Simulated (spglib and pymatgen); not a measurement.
The cell below is in an arbitrary setting: basis, origin, orientation and order of atoms are not standard.

```
CELL_PARAMETERS angstrom
      9.84517    -3.28172    -6.55724
      6.56345     0.00000     0.00000
      3.28172    -3.28172     6.55724
ATOMIC_POSITIONS crystal
  Ge 0.74988 0.18808 0.69017
  In 0.39837 0.99743 0.58384
  In 0.10139 0.83657 0.79650
  In 0.64355 0.29441 0.33866
  In 0.85621 0.62391 0.04168
  Sb 0.49988 0.93808 0.94017
  Sb 0.99988 0.43808 0.44017
  Te 0.24988 0.68808 0.19017
```

### Question
What is the symmetry of this crystal? Give space group, standard cell and sites.

### Answer
Tetragonal, point group -42m, Pearson symbol tI16; the primitive cell holds 8 atoms. Sites, in one of the equivalent choices of origin:

Space group I-42m (No. 121); a = 6.5634 Å, b = 6.5634 Å, c = 13.1145 Å, α = 90.00°, β = 90.00°, γ = 90.00°

```csv
atom,site,symmetry,x,y,z
In,8i,..m,0.2711,0.2711,0.1226
Ge,2b,-42m,0.0000,0.0000,0.5000
Sb,4d,-4..,0.0000,0.5000,0.2500
Te,2a,-42m,0.0000,0.0000,0.0000
```

The structure is the DFT-relaxed one (GGA, GGA+U or r2SCAN) of Materials Project entry mp-1223874. By spglib and pymatgen, symprec 0.01 Å.
